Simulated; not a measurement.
# Direct or indirect: KScS2 (R-3m)

```
Sc K S
1.0
     1.90530    1.10003    7.23967
    -1.90530    1.10003    7.23967
     0.00000   -2.20005    7.23967
Sc K S
1 1 2
Direct
  0.50000 0.50000 0.50000
  0.00000 0.00000 0.00000
  0.76887 0.76887 0.76887
  0.23113 0.23113 0.23113
```

Method: PBE, independent particles, without spin-orbit coupling, line width 0.1 eV (Gaussian). The band structure gives a fundamental gap of 1.74 eV. The spectrum of vertical transitions near the edge:

```tsv
E (eV)	Im ε, E ∥ xy	Im ε, E ∥ z
1.26	0.00	0.00
1.38	0.00	0.00
1.50	0.00	0.00
1.62	0.00	0.00
1.74	0.00	0.00
1.86	0.00	0.00
1.98	0.00	0.00
2.10	0.00	0.00
2.22	0.00	0.00
2.34	0.05	0.00
2.46	0.88	0.02
2.58	3.46	0.27
2.70	6.65	1.51
2.82	11.03	3.18
2.94	12.74	3.88
3.06	11.93	3.88
3.18	9.92	4.27
3.30	6.75	4.23
3.42	4.86	3.87
3.54	3.85	3.57
3.66	3.33	3.47
```

Q: Is the gap direct or indirect, and about where do vertical transitions set in?

A: Indirect, by the band path, whose least direct gap is 2.47 eV. The curves fit this: they stay near zero above 1.74 eV and rise only from about 2.5 eV, though a forbidden direct transition would look alike. Lines are broadened by 0.1 eV, which spreads the edge, and phonons, which would give weak absorption from the fundamental gap up, are left out.

Wall times of the underlying runs (PBE, KScS2, 4 atoms, k-mesh 7×7×7, cutoff 420 eV), all on 4 threads of Arm Neoverse V1, shared host:

| run | dense mesh | wall time |
| --- | --- | --- |
| SCF and bands | – | 2.4 s |
| SCF and optical response | 8×8×8 | 54 s |

[Logs are printed without paths, hosts, clocks, repeated set-up lines and the standing remarks that a program may print on its own settings, such as how far it seeks lower states.]
